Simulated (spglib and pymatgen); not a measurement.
Space group I4/mmm (No. 139); a = 4.132 Å, b = 4.132 Å, c = 19.120 Å, α = 90.00°, β = 90.00°, γ = 90.00°

| atom | site | symmetry | x | y | z |
|---|---|---|---|---|---|
| Sr | 4e | 4mm | 0.0000 | 0.0000 | 0.4149 |
| Zn | 4d | -4m2 | 0.0000 | 0.5000 | 0.2500 |
| Zn | 2a | 4/mmm | 0.0000 | 0.0000 | 0.0000 |
| As | 4e | 4mm | 0.0000 | 0.0000 | 0.1683 |
| O | 4c | mmm. | 0.0000 | 0.5000 | 0.0000 |

Problem. Do the factor-group analysis of the Γ-point phonons.

Solution. Point group 4/mmm, 9 atoms in the primitive cell, 27 modes. Γ = 2A1g + B1g + 3Eg + 5A2u + B2u + 6Eu. Acoustic: A2u + Eu. IR active: 4A2u + 5Eu. Raman active: 2A1g + B1g + 3Eg. Silent: B2u. (Labels as in phonopy's character tables, standard setting.)

Coordinates from mp-1205966 of the Materials Project (computed, not measured). By spglib and pymatgen, symprec 0.01 Å.
